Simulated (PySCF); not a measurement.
Gas-phase reaction: 2 GaHCl2 + Cl2 = 2 GaCl3 + H2

Method: PySCF energies plus ideal-gas RRHO corrections (1 bar). † marks an energy on the PBE0/def2-TZVP geometry and frequencies; other levels use their own. CCSD(T) freezes the core. 6-31G* has spherical d functions here. All species are closed-shell singlets. B3LYP is the form with VWN-RPA correlation. Ga: all electrons, no relativistic terms. GaHCl2: computed as isolated molecules; such fragments, hydroxides, amides, oligomers or adducts are transient or little studied in the gas. CCSD(T) isn't extrapolated to the basis-set limit; its ΔH°(298 K) is -390.6 kJ in def2-SVP and -367.9 kJ in def2-TZVPP. The harmonic model lacks anharmonicity and excited electronic states, which grow with temperature; levels with a mode under 35 cm⁻¹ are left out.

ΔH° and ΔS° at 298 K: B3LYP/def2-TZVP† -339 kJ, -41 J/K; CCSD(T)/def2-TZVPP† -368 kJ, -41 J/K; HF/6-31G* -376 kJ, -43 J/K; HF/def2-TZVP† -376 kJ, -41 J/K.

With the heat capacities included, give log10 K (1 bar) at 600, 800, 1200, 1400, 1800 K from B3LYP/def2-TZVP†, CCSD(T)/def2-TZVPP†, HF/6-31G*, HF/def2-TZVP†.


```csv
T (K),B3LYP/def2-TZVP†,CCSD(T)/def2-TZVPP†,HF/6-31G*,HF/def2-TZVP†
600,27.5,30.0,30.6,30.7
800,20.2,22.1,22.6,22.6
1200,13.0,14.2,14.5,14.6
1400,10.9,12.0,12.2,12.3
1800,8.2,9.0,9.2,9.2
```
